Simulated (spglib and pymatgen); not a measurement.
The cell below is in an arbitrary setting: basis, origin, orientation and order of atoms are not standard.

```xyz
8
Lattice="-6.3445 3.8485 0.0758 -0.4469 5.7766 -3.1820 -5.7870 4.8501 -4.1140" Properties=species:S:1:pos:R:3 pbc="T T T"
Cu    -3.9677     6.3681    -2.6714
Cu   -11.5466    13.1121    -6.5710
Cu    -6.6580     7.8267    -4.9324
Cu    -6.6565     5.9016    -3.1407
Cu    -4.0066     8.2867    -4.4696
Cu    -8.5593    10.2413    -4.6082
Sb    -8.4731     8.0056    -2.8794
Sb    -5.3988     4.7211    -1.0038
```

Task: Determine the space group and list the independent atoms.

Result: Orthorhombic, point group mmm, Pearson symbol oP8; the primitive cell holds 8 atoms. Sites, in one of the equivalent choices of origin:

Space group Pmmn, origin choice 1 (No. 59); a = 4.344 Å, b = 5.499 Å, c = 4.983 Å, α = β = γ = 90.00°

| atom | site | symmetry | x | y | z |
|---|---|---|---|---|---|
| Cu | 2b | mm2 | 0.5000 | 0.0000 | 0.2967 |
| Cu | 4e | m.. | 0.0000 | 0.2483 | 0.1488 |
| Sb | 2a | mm2 | 0.0000 | 0.0000 | 0.6600 |

Structure: Materials Project mp-20900, relaxed with DFT. Analysis: spglib and pymatgen, 0.01 Å.
